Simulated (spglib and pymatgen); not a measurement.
```yaml
crystal:
  lattice:
    - [0.00000, 5.52187, 5.52187]
    - [5.52187, 0.00000, 5.52187]
    - [5.52187, 5.52187, 0.00000]
  atoms:
    - { symbol: Lu, position: [0.12500, 0.62500, 0.62500] }
    - { symbol: Lu, position: [0.62500, 0.62500, 0.12500] }
    - { symbol: Lu, position: [0.62500, 0.12500, 0.62500] }
    - { symbol: Lu, position: [0.62500, 0.62500, 0.62500] }
    - { symbol: Cd, position: [0.00000, 0.00000, 0.00000] }
    - { symbol: Cd, position: [0.25000, 0.25000, 0.25000] }
    - { symbol: S, position: [0.86660, 0.86660, 0.86660] }
    - { symbol: S, position: [0.84980, 0.38340, 0.38340] }
    - { symbol: S, position: [0.86660, 0.86660, 0.40020] }
    - { symbol: S, position: [0.38340, 0.84980, 0.38340] }
    - { symbol: S, position: [0.40020, 0.86660, 0.86660] }
    - { symbol: S, position: [0.38340, 0.38340, 0.38340] }
    - { symbol: S, position: [0.86660, 0.40020, 0.86660] }
    - { symbol: S, position: [0.38340, 0.38340, 0.84980] }
```

Question: Give the reciprocal lattice vectors (with 2π) and the volume of the Brillouin zone.

Answer: rows in 1/Å:
```
-0.5689   0.5689   0.5689
 0.5689  -0.5689   0.5689
 0.5689   0.5689  -0.5689
```

Zone volume 0.7366 Å⁻³.

Question: How many irreducible k-points remain of a Γ-centred 4×4×4 mesh, with time reversal?

Answer: 8 of 64.

The structure is the DFT-relaxed one (GGA, GGA+U or r2SCAN) of Materials Project entry mp-8269. By spglib and pymatgen, symprec 0.01 Å.
